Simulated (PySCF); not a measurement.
Gas-phase reaction: H₃SiSiCl₃ + 3 Cl ⇌ 2 SiHCl₃ + H

Computed with PySCF and rigid-rotor harmonic-oscillator thermochemistry at 1 bar. † marks an energy on the PBE0/def2-TZVP geometry and frequencies; other levels use their own. CCSD(T) freezes the core. 6-31G* has spherical d functions here. Open shells (unrestricted): Cl (multiplicity 2, electronic degeneracy 6), H (multiplicity 2); the rest are closed-shell singlets. Spin-orbit splitting is ignored; it lowers the true energy and changes the entropy of Cl. B3LYP is the form with VWN-RPA correlation. H₃SiSiCl₃: computed as isolated molecules; such fragments, hydroxides, amides, oligomers or adducts are transient or little studied in the gas. CCSD(T) isn't extrapolated to the basis-set limit. The harmonic model lacks anharmonicity and excited electronic states, which grow with temperature; levels with a mode under 35 cm⁻¹ are left out. Internal rotation in H₃SiSiCl₃ is treated as a harmonic vibration of one conformer, which makes the entropy rough.

ΔH° and ΔS° at 298 K: B3LYP/6-31G* -590 kJ, -135 J/K; B3LYP/def2-TZVP† -635 kJ, -138 J/K; CCSD(T)/def2-SVP† -588 kJ, -138 J/K.

Task: With the heat capacities included, give log10 K (1 bar) at 500, 1200, 1400, 2000, 2500 K from B3LYP/6-31G*, B3LYP/def2-TZVP†, CCSD(T)/def2-SVP†.

Result: 
| T (K) | B3LYP/6-31G* | B3LYP/def2-TZVP† | CCSD(T)/def2-SVP† |
|---|---|---|---|
| 500 | 54.5 | 59.1 | 54.2 |
| 1200 | 18.5 | 20.3 | 18.2 |
| 1400 | 14.8 | 16.3 | 14.6 |
| 2000 | 8.1 | 9.1 | 7.9 |
| 2500 | 5.0 | 5.8 | 4.8 |
